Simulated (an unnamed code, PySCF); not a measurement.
The pair A = PH3 (SMILES P) (first 4 atoms), B = C3H8 (SMILES CCC); geometry from B3LYP-D3(BJ)/def2-TZVP.
(charge 0, multiplicity 1):
```xyz
15

P     -0.34392    -0.01234    -0.17923
H      0.09115    -1.31063     0.18882
H     -0.02943    -0.19998    -1.55006
H      0.90721     0.58561     0.11644
C      0.21694     1.27467     3.53370
C      0.48705    -0.22750     3.55552
C     -0.79314    -1.05595     3.62418
H      1.14369     1.84871     3.47452
H     -0.40229     1.54882     2.67635
H     -0.31351     1.58936     4.43581
H      1.12576    -0.47114     4.40966
H      1.05681    -0.50900     2.66492
H     -0.57913    -2.12650     3.62906
H     -1.35997    -0.82481     4.52944
H     -1.44074    -0.84765     2.76926
```

Frozen-core correlation. Rows in 6-31G* carry no dispersion term and start afresh at each structure (6-31G* with six Cartesian d functions).

Codes used: unnamed code (Gaussian orbitals); PySCF for 6-31G* rows. Each number belongs to the level named beside it.

Total energies (hartree), monomers frozen at their geometry in the pair:

```
structure                 HF/6-31G*  PBE/def2-TZVPPD  MP2/aug-cc-pV(D+d)Z
---------------------  ------------  ---------------  -------------------
AB                     -460.7092091     -461.9880740         -461.3613204
A in the pair's basis  -342.4476282     -342.9841626         -342.6207401
B in the pair's basis  -118.2635558     -119.0037145         -118.7386302
A                      -342.4474186     -342.9840676         -342.6196275
B                      -118.2634272     -119.0036922         -118.7380501
```

Q: Work out the interaction energy without and with the counterpoise correction, and the superposition error, for each level.

A: 
E(AB) − E(A) − E(B), times 627.509 kcal/mol, with the monomers in their own basis and then in the pair's basis:
- HF/6-31G*: 1.03 uncorrected, 1.24 corrected; the monomers gain 0.21 kcal/mol from borrowed functions
- PBE/def2-TZVPPD: -0.20 uncorrected, -0.12 corrected; the monomers gain 0.07 kcal/mol from borrowed functions
- MP2/aug-cc-pV(D+d)Z: -2.29 uncorrected, -1.22 corrected; the monomers gain 1.06 kcal/mol from borrowed functions

The unnamed code is a first-principles code.
